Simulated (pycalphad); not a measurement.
Computed with pycalphad from the COST 507 light-alloy database (1999), at 1 atm. These are 1990s assessments: newer ones move some temperatures and phases. Phase fractions are per mole of atoms.

### Question
Give the equilibrium state of Al-0.9Sn (at.%) at 627 °C.

### Answer
FCC_A1, fraction 0.883, with 0.15 Sn at.%; LIQUID, fraction 0.117, with 6.5 Sn at.%.

### Question
Give the equilibrium state of Al-0.9Sn (at.%) at 77 °C.

### Answer
FCC_A1, fraction 0.991, with <0.01 Sn at.%; BCT_A5, fraction 0.009, with 99.92 Sn at.%.

FCC_A1 is fcc; BCT_A5 is bct (Sn).
